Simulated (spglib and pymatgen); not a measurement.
This cell was written in a non-standard basis with a shifted origin.

```
CELL_PARAMETERS angstrom
      1.56045    -6.94909     0.17298
      3.25462    -6.67049    -3.91775
      6.94639     1.63423     2.98813
ATOMIC_POSITIONS crystal
  Al 0.13176 0.64240 0.68312
  Al 0.78122 0.14240 0.18312
  Al 0.63176 0.64240 0.33898
  Al 0.28122 0.14240 0.83898
  Au 0.24235 0.64240 0.35492
  Au 0.74235 0.64240 0.66718
  Au 0.17063 0.14240 0.16718
  Au 0.67063 0.14240 0.85492
  Ho 0.96443 0.64240 0.06179
  Ho 0.94855 0.14240 0.56179
  Ho 0.46443 0.64240 0.96031
  Ho 0.44855 0.14240 0.46031
```

Problem. Determine the space group and list the independent atoms.

Solution. Orthorhombic, point group mmm, Pearson symbol oP12; the primitive cell holds 12 atoms. Sites, in one of the equivalent choices of origin:

Space group Pnma (No. 62); a = 7.1242 Å, b = 4.4364 Å, c = 7.7364 Å, α = β = γ = 90.00°

```json
[
 {"atom": "Ho", "site": "4c", "symmetry": ".m.", "x": "0.0079", "y": "0.2500", "z": "0.1993"},
 {"atom": "Al", "site": "4c", "symmetry": ".m.", "x": "0.1753", "y": "0.2500", "z": "0.5779"},
 {"atom": "Au", "site": "4c", "symmetry": ".m.", "x": "0.2141", "y": "0.7500", "z": "0.4061"}
]
```

The structure is the DFT-relaxed one (GGA, GGA+U or r2SCAN) of Materials Project entry mp-1102992. Worked out with spglib and pymatgen to 0.01 Å.
